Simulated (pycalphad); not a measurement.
An equivalent pycalphad script:

```python
from pycalphad import Database, equilibrium, calculate, variables as v
import numpy as np
db = Database('COST507.tdb')
comps = ['ZR', 'SN', 'VA']
phases = ['BCC_A2', 'BCT_A5', 'HCP_A3', 'LIQUID', 'OMEGA', 'SN2ZR', 'SN3ZR5', 'SNZR4']
eq = equilibrium(db, comps, phases, {v.X('SN'): 0.0288, v.T: np.arange(2000, 499, -50), v.P: 101325, v.N: 1}, output=['HM', 'SM'])
```

Source of the numbers: pycalphad with the COST 507 light-alloy database (1999); pressure 1 atm. The data set is of 1999 and partly superseded. Amounts are mole fractions of atoms.

Results at three of the temperatures:

```
T = 900.00 K, P = 101325 Pa, N = 1 mol of atoms
G = -53647 J/mol, H = 11033 J/mol, S = 71.87 J/(mol K)  (SER reference)
chemical potentials (J/mol): Zr -46230, Sn -303790
phase             fraction      x(Zr)      x(Sn)
HCP_A3              0.8893     0.9925     0.0075
SNZR4               0.1107     0.8000     0.2000
```

```
T = 800.00 K, P = 101325 Pa, N = 1 mol of atoms
G = -46658 J/mol, H = 7666 J/mol, S = 67.90 J/(mol K)  (SER reference)
chemical potentials (J/mol): Zr -39294, Sn -294986
phase             fraction      x(Zr)      x(Sn)
HCP_A3              0.8676     0.9973     0.0027
SNZR4               0.1324     0.8000     0.2000
```

```
T = 500.00 K, P = 101325 Pa, N = 1 mol of atoms
G = -28256 J/mol, H = -1256 J/mol, S = 54.00 J/(mol K)  (SER reference)
chemical potentials (J/mol): Zr -21106, Sn -269370
phase             fraction      x(Zr)      x(Sn)
HCP_A3              0.8561     1.0000   1.39e-05
SNZR4               0.1439     0.8000     0.2000
```

Changes of the phase set, refined by bisection:

| T (°C) | phases above | phases below |
|---|---|---|
| 969.6 | bcc | bcc + hcp |
| 907.2 | bcc + hcp | hcp |
| 808.7 | hcp | hcp + SNZR4 |

Database names, with the compositions (at.%) that they take in these runs: SNZR4: Zr 80 Sn 20. HCP_A3 is hcp.
